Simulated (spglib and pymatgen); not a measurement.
**Ho₂Ga₈Co: one structure**

Ho2Ga8Co: tetragonal, a = 4.1777 Å, b = 4.1777 Å, c = 10.9986 Å, α = 90.00°, β = 90.00°, γ = 90.00°.

Problem. Compute d for (010) and (2 -2 3) and their interplanar angle.

Solution. d(010) = 4.178 Å, d(2 -2 3) = 1.370 Å, angle between normals 131.0°; both lie in the zone [3 0 -2].

Problem. Compute d for (3 -1 0) and (-1 0 2) and their interplanar angle.

Solution. d(3 -1 0) = 1.321 Å, d(-1 0 2) = 3.327 Å, angle between normals 139.1°; both lie in the zone [-2 -6 -1].

Problem. Compute d for (3 3 -2) and (-2 3 3) and their interplanar angle.

Solution. d(3 3 -2) = 0.969 Å, d(-2 3 3) = 1.105 Å, angle between normals 82.5°; both lie in the zone [3 -1 3].

The structure is the DFT-relaxed one (GGA, GGA+U or r2SCAN) of Materials Project entry mp-4513. Analysis: spglib and pymatgen, 0.01 Å.
